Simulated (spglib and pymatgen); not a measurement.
Space group P-1 (No. 2); a = 6.042 Å, b = 6.054 Å, c = 6.058 Å, α = 119.58°, β = 119.48°, γ = 90.67°

```json
[
 {"atom": "Ba", "site": "2i", "symmetry": "1", "x": "0.7467", "y": "0.2483", "z": "0.4973"},
 {"atom": "Gd", "site": "1a", "symmetry": "-1", "x": "0.0000", "y": "0.0000", "z": "0.0000"},
 {"atom": "Mo", "site": "1e", "symmetry": "-1", "x": "0.5000", "y": "0.5000", "z": "0.0000"},
 {"atom": "O", "site": "2i", "symmetry": "1", "x": "0.2763", "y": "0.2652", "z": "0.5264"},
 {"atom": "O", "site": "2i", "symmetry": "1", "x": "0.7589", "y": "0.2869", "z": "0.0089"},
 {"atom": "O", "site": "2i", "symmetry": "1", "x": "0.7134", "y": "0.7600", "z": "0.0130"}
]
```

Problem. Expand the sites to the full conventional cell.

Solution. 10 atoms, in fractional coordinates:

| atom | x | y | z |
|---|---|---|---|
| Ba | 0.2533 | 0.7517 | 0.5027 |
| Ba | 0.7467 | 0.2483 | 0.4973 |
| Gd | 0.0000 | 0.0000 | 0.0000 |
| Mo | 0.5000 | 0.5000 | 0.0000 |
| O | 0.2763 | 0.2652 | 0.5264 |
| O | 0.7237 | 0.7348 | 0.4736 |
| O | 0.2411 | 0.7131 | 0.9911 |
| O | 0.7589 | 0.2869 | 0.0089 |
| O | 0.2866 | 0.2400 | 0.9870 |
| O | 0.7134 | 0.7600 | 0.0130 |

Coordinates from mp-1079839 of the Materials Project (computed, not measured). (spglib and pymatgen; tolerance 0.01 Å.)
